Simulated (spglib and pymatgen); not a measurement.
P3RuO9 in C2/c

Space group C2/c (No. 15); a = 13.329 Å, b = 6.587 Å, c = 9.593 Å, α = 90.00°, β = 126.40°, γ = 90.00°

```
atom  site  symmetry       x       y       z
----  ----  --------  ------  ------  ------
P       8f         1  0.1133  0.4079  0.1780
P       4e         2  0.0000  0.0529  0.2500
Ru      4c        -1  0.2500  0.2500  0.0000
O       8f         1  0.3988  0.4377  0.0925
O       8f         1  0.3639  0.0308  0.1734
O       8f         1  0.2234  0.3731  0.1746
O       8f         1  0.0566  0.1951  0.1784
O       4b        -1  0.0000  0.5000  0.0000
```

Question: Decompose the zone-centre vibrations into irreducible representations and say which are IR or Raman active.

Answer: Point group 2/m, 26 atoms in the primitive cell, 78 modes. Γ = 16Ag + 17Bg + 22Au + 23Bu. Acoustic: Au + 2Bu. IR active: 21Au + 21Bu. Raman active: 16Ag + 17Bg. Silent: none. (Labels as in phonopy's character tables, standard setting.)

Question: Which tensor components does the point group allow?

Answer: 
* **Point group**: 2/m
* **Centre of inversion**: yes
* **Chiral (Sohncke) group**: no
* **Spontaneous polarisation**: forbidden
* **Dielectric tensor**: 4 independent; non-zero ε11, ε22, ε33, ε13
* **Piezoelectric tensor**: all zero
* **Elastic tensor**: 13 independent; non-zero C11, C12, C13, C15, C22, C23, C25, C33, C35, C44, C46, C55, C66

(Cartesian frame: b along y, a along x; Voigt indices.)

The structure is the DFT-relaxed one (GGA, GGA+U or r2SCAN) of Materials Project entry mp-558399. Worked out with spglib and pymatgen to 0.01 Å.
